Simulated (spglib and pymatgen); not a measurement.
Data:

```
Cu3H2(CO4)2
1.0
    5.08278     0.00000     0.00000
    0.00000     5.90695     0.00000
   -0.37990     0.00000    10.52042
Cu H C O
6 4 4 16
Direct
  0.00230   0.50000   0.74980
  0.99770   0.00000   0.25020
  0.74610   0.00200   0.66560
  0.25390   0.50200   0.33440
  0.25160   0.99870   0.83400
  0.74840   0.49870   0.16600
  0.82320   0.69730   0.38030
  0.17680   0.19730   0.61970
  0.18420   0.29760   0.12350
  0.81580   0.79760   0.87650
  0.66860   0.19820   0.43180
  0.33140   0.69820   0.56820
  0.33050   0.80250   0.06880
  0.66950   0.30250   0.93120
  0.89250   0.09850   0.41720
  0.10750   0.59850   0.58280
  0.10710   0.90450   0.08320
  0.89290   0.40450   0.91680
  0.93180   0.68600   0.30470
  0.06820   0.18600   0.69530
  0.07540   0.31330   0.19870
  0.92460   0.81330   0.80130
  0.54910   0.29260   0.33480
  0.45090   0.79260   0.66520
  0.45210   0.70990   0.16580
  0.54790   0.20990   0.83420
  0.56880   0.20190   0.54260
  0.43120   0.70190   0.45740
  0.42830   0.79700   0.95730
  0.57170   0.29700   0.04270
```

**Question.** Determine the space group and list the independent atoms.

**Answer.** Monoclinic, point group 2, Pearson symbol mP30; the primitive cell holds 30 atoms. Sites, in one of the equivalent choices of origin:

Space group P2₁ (No. 4); a = 5.0828 Å, b = 5.9069 Å, c = 10.5273 Å, α = 90.00°, β = 92.07°, γ = 90.00°

```csv
atom,site,symmetry,x,y,z
Cu,2a,1,0.9977,0.0000,0.2502
Cu,2a,1,0.2539,0.5020,0.3344
Cu,2a,1,0.7484,0.4987,0.1660
H,2a,1,0.1768,0.1973,0.6197
H,2a,1,0.1842,0.2976,0.1235
C,2a,1,0.6686,0.1982,0.4318
C,2a,1,0.3305,0.8025,0.0688
O,2a,1,0.1075,0.5985,0.5828
O,2a,1,0.1071,0.9045,0.0832
O,2a,1,0.0682,0.1860,0.6953
O,2a,1,0.0754,0.3133,0.1987
O,2a,1,0.5491,0.2926,0.3348
O,2a,1,0.4521,0.7099,0.1658
O,2a,1,0.5688,0.2019,0.5426
O,2a,1,0.5717,0.2970,0.0427
```

Coordinates from mp-1193268 of the Materials Project (computed, not measured). (spglib and pymatgen; tolerance 0.01 Å.)
